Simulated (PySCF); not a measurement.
Gas-phase reaction: 3 InCl + 6 F → InCl₃ + 2 InF₃

Method: PySCF energies (xtb for GFN2) plus ideal-gas RRHO corrections (1 bar). † marks an energy on the PBE0/def2-TZVP geometry and frequencies; other levels use their own. MP2 and CCSD(T) freeze the core. Open shells (unrestricted): F (multiplicity 2); the rest are closed-shell singlets. GFN2 has no spin-polarisation term. Spin-orbit splitting is ignored; it lowers the true energy and changes the entropy of F. In: scalar-relativistic def2 core potential, no spin-orbit coupling. MP2 isn't extrapolated to the basis-set limit. CCSD(T) isn't extrapolated to the basis-set limit.

| level | ΔH°(298 K), kJ |
|---|---|
| BLYP/def2-TZVP† | -2013 |
| CCSD(T)/def2-TZVPP† | … |
| GFN2-xTB | … |
| HF/def2-TZVP† | -1276 |
| M06-2X/def2-TZVP† | … |
| MP2/def2-SVP† | … |
| PBE/def2-TZVP† | -2129 |
| PBE0/def2-QZVP† | -2017 |
| LDA/def2-TZVP† | -2544 |

Task: Complete the blanks.

Result: 
- CCSD(T)/def2-TZVPP†, ΔH°(298 K), kJ: -2010
- GFN2-xTB, ΔH°(298 K), kJ: -1798
- M06-2X/def2-TZVP†, ΔH°(298 K), kJ: -2090
- MP2/def2-SVP†, ΔH°(298 K), kJ: -2142
